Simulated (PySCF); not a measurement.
Gas-phase reaction: 4 HCl + 3 GaNH2 = 2 GaCl2NH2 + GaH3.NH3

Energies from PySCF (xtb for GFN2), thermal terms from the rigid-rotor harmonic-oscillator model, ideal gas at 1 bar. † marks an energy on the PBE0/def2-TZVP geometry and frequencies; other levels use their own. All species are closed-shell singlets. B3LYP is the form with VWN-RPA correlation. Ga: all electrons, no relativistic terms. Adducts (GaH3.NH3) have no counterpoise correction, and HF, PBE, BLYP, B3LYP and PBE0 lack dispersion. GaNH2, GaCl2NH2, GaH3.NH3: computed as isolated molecules; such fragments, hydroxides, amides, oligomers or adducts are transient or little studied in the gas. The harmonic model lacks anharmonicity and excited electronic states, which grow with temperature; levels with a mode under 35 cm⁻¹ are left out. Soft modes under 120 cm⁻¹ make the harmonic entropy rough for GaCl2NH2, GaH3.NH3. Warning, point group unlike the PBE0 one: GaCl2NH2 (GFN2-xTB).

ΔH° and ΔS° at 298 K: B3LYP/def2-TZVP† -517 kJ, -521 J/K; GFN2-xTB -611 kJ, -516 J/K; M06-2X/def2-TZVP† -643 kJ, -521 J/K; PBE/def2-TZVP† -550 kJ, -521 J/K; PBE0/def2-QZVP† -593 kJ, -521 J/K; PBE0/def2-TZVP -610 kJ, -521 J/K.

### Question
With the heat capacities included, give log10 K (1 bar) at 600, 800, 1600, 2000, 2500 K from B3LYP/def2-TZVP†, GFN2-xTB, M06-2X/def2-TZVP†, PBE/def2-TZVP†, PBE0/def2-QZVP†, PBE0/def2-TZVP.

### Answer
```tsv
T (K)	B3LYP/def2-TZVP†	GFN2-xTB	M06-2X/def2-TZVP†	PBE/def2-TZVP†	PBE0/def2-QZVP†	PBE0/def2-TZVP
600	17.9	26.4	28.8	20.7	24.5	26.0
800	6.8	13.3	15.0	8.9	11.8	12.8
1600	-9.3	-5.7	-5.2	-8.2	-6.8	-6.3
2000	-12.3	-9.3	-9.0	-11.4	-10.3	-9.9
2500	-14.6	-12.1	-11.9	-13.9	-13.0	-12.6
```
